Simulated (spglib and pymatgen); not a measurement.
## LiMg2: one structure

LiMg2: monoclinic, a = 11.3274 Å, b = 3.2031 Å, c = 7.3770 Å, α = 90.00°, β = 105.29°, γ = 90.00°.

Give the spacings of the planes (2 1 -2) and (211) and the angle between them.

d(2 1 -2) = 2.339 Å, d(211) = 2.467 Å, angle between normals 60.7°; both lie in the zone [1 -2 0].

Give the spacings of the planes (2 3 -2) and (110) and the angle between them.

d(2 3 -2) = 1.019 Å, d(110) = 3.074 Å, angle between normals 18.7°; both lie in the zone [2 -2 -1].

Give the spacings of the planes (-1 3 3) and (120) and the angle between them.

d(-1 3 3) = 0.979 Å, d(120) = 1.585 Å, angle between normals 24.5°; both lie in the zone [-6 3 -5].

Structure: Materials Project mp-1094600, relaxed with DFT. Worked out with spglib and pymatgen to 0.01 Å.
